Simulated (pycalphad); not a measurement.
CALPHAD calculation (pycalphad, COST 507 light-alloy database (1999)), 1 atm. The data set is of 1999 and partly superseded.

Molar enthalpy of Al-13.1Ce (wt.%) in equilibrium (SER reference):

```tsv
T (K)	H (kJ/mol)	phases
1750	49.99	liquid
1675	47.57	liquid
1600	45.14	liquid
1525	42.70	liquid
1450	40.27	liquid
1375	37.83	liquid
1300	35.38	liquid
1225	32.93	liquid
1150	30.46	liquid
1075	27.99	liquid
1000	25.51	liquid
950	23.85	liquid
925	23.02	liquid
875	10.95	fcc + AL11_CEND3L
850	10.14	fcc + AL11_CEND3L
775	7.80	fcc + AL11_CEND3L
700	5.56	fcc + AL11_CEND3L
625	3.39	fcc + AL11_CEND3L
550	1.29	fcc + AL11_CEND3L
```

Cooling from 925 K to 875 K, across the freezing range, releases 12.1 kJ/mol, or 400 J/g. The slope is 33 J/(mol K) in the liquid and 32 J/(mol K) just below the solidus, where it includes any heat of precipitation. Liquidus 901 K, solidus 897 K. Changes were sought between steps of 25 K, so a narrower field can be missed.

Database names, with the compositions (at.%) that they take in these runs: AL11_CEND3L: Al 79 Ce 21.
